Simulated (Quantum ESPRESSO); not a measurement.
# Quadrupole interaction in Rb$_{3}$LuF$_{6}$

```xyz
10
Lattice="0.0000 4.7078 4.7078 4.7078 0.0000 4.7078 4.7078 4.7078 0.0000" Properties=species:S:1:pos:R:3 pbc="T T T"
Rb     2.3539     2.3539     2.3539
Rb     7.0617     7.0617     7.0617
Rb     4.7078     4.7078     4.7078
Lu     0.0000     0.0000     0.0000
F      2.0904     4.7078     4.7078
F      7.3252     4.7078     4.7078
F      4.7078     2.0904     4.7078
F      4.7078     7.3252     4.7078
F      4.7078     4.7078     2.0904
F      4.7078     4.7078     7.3252
```
The cell comes from the Materials Project (a computed structure). It is Rb3LuF6 in Fm-3m; whether this form has been observed was not checked. Stability against distortions was not tested. Forces on the atoms reach 1.35 eV/Å at this level. The run has no spin polarisation.

Convention: |Vzz| is the largest principal value, η_Q = (Vxx − Vyy)/Vzz, |C_Q| = |eQVzz/h|. Cores are frozen. Against all-electron runs on small test molecules, this scheme's |Vzz| missed by −6 to +4 % (−29 % in KF) on F.

Quadrupole moments taken as inputs (sizes, barn, from the tables of PySCF and pymatgen): ⁸⁵Rb 0.276, ¹⁷⁵Lu 3.49.

**Question.** What do the calculations give at each independent site (field gradients by a PBE PAW density (pw.x of a modified build of Quantum ESPRESSO, JTH datasets) with the all-electron reconstruction of Petrilli and co-workers, 22.5 Ha, k-mesh 4×4×4 through Γ)?

**Answer.** 
| site | site symmetry | Vzz (10²¹ V/m²) | η_Q | ∣C_Q∣ (MHz) |
|---|---|---|---|---|
| Rb1 (atoms 1, 2) | -43m | 0 | – | 0 (⁸⁵Rb) |
| Rb2 (atom 3) | m-3m | 0 | – | 0 (⁸⁵Rb) |
| Lu (atom 4) | m-3m | 0 | – | 0 (¹⁷⁵Lu) |
| F (atoms 5, 6, 7, 8, 9, 10) | 4mm | -0.25 | 0.00 | – |
